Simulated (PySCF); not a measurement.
PySCF input file for octachlorotrisilane (Cl8Si3), SMILES Cl[Si]([Si](Cl)(Cl)[Si](Cl)(Cl)Cl)(Cl)Cl, PBE0/pcSseg-1. Geometry: B3LYP-D3(BJ)/def2-SVP. Other conformers were not sampled.

```python
import numpy as np
from pyscf import gto, scf, dft
from pyscf.prop.nmr import rks as nmr

mol = gto.M(
    atom='''
    Cl    1.92678588    1.68051261   -1.53997596
    Si    1.93838889   -0.00000000   -0.34787559
    Cl    1.92678588   -1.68051261   -1.53997596
    Cl    3.61246529    0.00000000    0.84866175
    Si   -0.00000000    0.00000000    0.94956517
    Cl   -0.00000000   -1.70280431    2.12677853
    Cl   -0.00000000    1.70280431    2.12677853
    Si   -1.93838889   -0.00000000   -0.34787559
    Cl   -1.92678587    1.68051261   -1.53997596
    Cl   -3.61246530    0.00000000    0.84866174
    Cl   -1.92678587   -1.68051261   -1.53997596
    ''',
    basis='pcSseg-1',
    charge=0,
    spin=0,
    max_memory=1600,
    verbose=3,
)
mf = dft.RKS(mol, xc='pbe0').density_fit(auxbasis='def2-universal-jkfit')
mf.grids.level = 3
mf.conv_tol = 1e-10
mf.max_cycle = 100
mf.kernel()
n = nmr.NMR(mf)
n.verbose = 2
n.max_cycle_cphf = 60
sigma = n.kernel()
print('atom   isotropic/ppm   span/ppm')
for i, s in enumerate(sigma):
    w = np.linalg.eigvalsh((s + s.T) / 2)
    print(f'{mol.atom_symbol(i):2s}{i + 1:3d} {w.mean():14.3f} {w[2] - w[0]:11.3f}')
```

It prints:

```
converged SCF energy = -4548.75422486877
atom   isotropic/ppm   span/ppm
Cl  1        770.088     279.446
Si  2        322.507      47.803
Cl  3        770.088     279.446
Cl  4        793.831     290.716
Si  5        338.464      78.166
Cl  6        890.173     263.261
Cl  7        890.173     263.261
Si  8        322.507      47.803
Cl  9        770.088     279.446
Cl 10        793.831     290.716
Cl 11        770.088     279.446
```

The run converged.

Cost: around 6 core-minutes (rough).
